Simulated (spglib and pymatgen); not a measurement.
Space group P6₃/mmc (No. 194); a = b = 3.682 Å, c = 13.793 Å, α = β = 90.00°, γ = 120.00°

| atom | site | symmetry | x | y | z |
|---|---|---|---|---|---|
| Cs | 2d | -6m2 | 0.6667 | 0.3333 | 0.2500 |
| Nd | 2a | -3m. | 0.0000 | 0.0000 | 0.0000 |
| O | 4f | 3m. | 0.3333 | 0.6667 | 0.0854 |

In the conventional cell, repeated periodically, the O atom at (0.3333, 0.6667, 0.0854) of the first cell is removed; no atom relaxes.

Problem. Give the symmetry of the changed crystal and its independent sites.

Solution. Trigonal, point group 3m (order 6, from 24), Pearson symbol hP7. Geometry alone; nothing is said of energy. Sites in one of the equivalent settings:

Space group P3m1 (No. 156); a = b = 3.6818 Å, c = 13.7934 Å, α = β = 90.00°, γ = 120.00°

```tsv
atom	site	symmetry	x	y	z
Cs	1c	3m.	0.6667	0.3333	0.2500
Cs	1b	3m.	0.3333	0.6667	0.7500
Nd	1a	3m.	0.0000	0.0000	0.5000
Nd	1a	3m.	0.0000	0.0000	0.0000
O	1c	3m.	0.6667	0.3333	0.9146
O	1c	3m.	0.6667	0.3333	0.5854
O	1b	3m.	0.3333	0.6667	0.4146
```

The structure is the DFT-relaxed one (GGA, GGA+U or r2SCAN) of Materials Project entry mp-553308. (spglib and pymatgen; tolerance 0.01 Å.)
